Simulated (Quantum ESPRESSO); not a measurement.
**Convergence series on Ba3SbP (P1, 5 atoms in the cell)**

```
Ba3SbP
1.0
    6.11318     0.00000     0.00000
    0.00000     6.11318     0.00000
    0.00000     0.00000     6.11318
Ba Sb P
3 1 1
Direct
  0.99420   0.50090   0.50133
  0.50021   0.00949   0.49832
  0.49597   0.50006   0.00595
  0.00361   0.99396   0.00126
  0.50601   0.49559   0.49314
```

Method of the run: LDA (PZ), GBRV 1.5 ultrasoft (LDA) pseudopotentials (plane waves; Quantum ESPRESSO).

The starting cell comes from a database of computed structures (which also holds hypothetical and non-ambient phases and stackings), without a prior relaxation at this level. Its atoms were displaced at random from the sites of space group no. 221. Spin-orbit coupling is off.

Held fixed: ecutwfc = 40 Ry; ecutrho = 200 Ry; occupations = smearing; smearing = gaussian; degauss = 0.00147 Ry; potentials = {Ba: ba_lda_v1.uspp.F.UPF, Sb: sb_lda_v1.4.uspp.F.UPF, P: p_lda_v1.5.uspp.F.UPF}; K_POINTS = automatic 3 3 3 0 0 0.

ΔF is the free energy per atom less that of the last row (1e-13 Ry).

The series runs over conv_thr = 0.0001 Ry; 1e-05 Ry; 1e-07 Ry; 1e-09 Ry; 1e-11 Ry; 1e-13 Ry.

From which setting on does the largest force stay within 0.01 eV/Å of the last one?

From conv_thr = 1e-05 Ry on; the one before it is off by 0.026 eV/Å. The value it settles on is 0.426 eV/Å at this level of theory and with the other settings as held.

From which setting on does the pressure stay within 0.1 GPa of the last one?

From conv_thr = 1e-05 Ry on; the one before it is off by 0.96 GPa. The value it settles on is -2.20 GPa at this level of theory and with the other settings as held.

```csv
conv_thr,ΔF (meV/atom),pressure (GPa),largest force (eV/Å),gap on the mesh (eV),iterations
0.0001 Ry,0.16,-3.16,0.451,0.207,6
1e-05 Ry,0.00,-2.17,0.422,0.217,8
1e-07 Ry,0.00,-2.18,0.426,0.219,9
1e-09 Ry,0.00,-2.20,0.426,0.219,11
1e-11 Ry,0.00,-2.20,0.426,0.219,13
1e-13 Ry,0.00,-2.20,0.426,0.219,16
```

Gaps are taken between levels on the mesh.

Left out of this page: 1 run of the series outside the window shown, repeating another row's setting, or not comparable.
